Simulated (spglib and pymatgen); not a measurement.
Space group Pnma (No. 62); a = 10.7003 Å, b = 7.2332 Å, c = 6.5370 Å, α = β = γ = 90.00°

```
atom  site  symmetry       x       y       z
----  ----  --------  ------  ------  ------
K       8d         1  0.1706  0.0038  0.5369
Dy      4c       .m.  0.0028  0.2500  0.0654
F       4c       .m.  0.3054  0.2500  0.3384
F       4c       .m.  0.1681  0.2500  0.8690
F       4c       .m.  0.0115  0.2500  0.3988
F       8d         1  0.0762  0.5348  0.1491
```

Primitive lattice vectors (Å):
```
10.7003   0.0000   0.0000
 0.0000   7.2332   0.0000
 0.0000   0.0000   6.5370
```

### Question
Compute the reciprocal basis b1, b2, b3 (a_i·b_j = 2π δ_ij).

### Answer
rows in 1/Å:
```
0.5872  0.0000  0.0000
0.0000  0.8687  0.0000
0.0000  0.0000  0.9612
```

Zone volume 0.4903 Å⁻³.

### Question
How many irreducible k-points remain of a Γ-centred 2×3×4 mesh, with time reversal?

### Answer
12 of 24.

Coordinates from mp-1212010 of the Materials Project (computed, not measured). Worked out with spglib and pymatgen to 0.01 Å.
